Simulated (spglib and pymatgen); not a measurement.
Total pair distribution g(r) of the ideal crystal, all pairs weighted alike, broadened by a Gaussian of σ = 0.08 Å:

```
r (Å)  g(r)
-----  ----
2.6    0.00
2.7    0.02
2.8    0.54
2.9    3.15
3.0    4.93
3.1    3.91
3.2    2.24
3.3    0.81
3.4    1.85
3.5    2.30
3.6    1.11
3.7    0.47
3.8    0.56
3.9    0.79
4.0    0.56
4.1    0.09
4.2    0.04
4.3    0.36
4.4    0.85
4.5    0.50
4.6    0.23
4.7    0.46
4.8    0.61
4.9    0.39
5.0    0.64
5.1    0.99
5.2    1.13
5.3    1.27
5.4    1.41
5.5    1.42
5.6    1.30
5.7    1.45
5.8    2.57
5.9    3.03
6.0    1.46
```

Problem. To which candidate does the pair distribution belong?
A) Zr5In3Cu, P6₃/mcm (No. 193), a = b = 8.8393 Å, c = 5.9754 Å, α = β = 90.00°, γ = 120.00°
B) Zr9(In2Co)7, Fm-3m (No. 225), a = b = c = 13.2854 Å, α = β = γ = 90.00°
C) Zr5In3Ag, P6₃/mcm (No. 193), a = b = 8.7574 Å, c = 5.9736 Å, α = β = 90.00°, γ = 120.00°
D) Zr5InPb3, P6₃/mcm (No. 193), a = b = 8.8984 Å, c = 6.0297 Å, α = β = 90.00°, γ = 120.00°

Solution. C, Zr5In3Ag, P6₃/mcm (No. 193), a = b = 8.7574 Å, c = 5.9736 Å, α = β = 90.00°, γ = 120.00°

Other candidates: Zr5InPb3, DFT-relaxed, Materials Project mp-1190391; Zr5In3Cu, DFT-relaxed, Materials Project mp-1189765; Zr9(In2Co)7, DFT-relaxed, Materials Project mp-610190.

Coordinates from mp-1190397 of the Materials Project (computed, not measured). By spglib and pymatgen, symprec 0.01 Å.
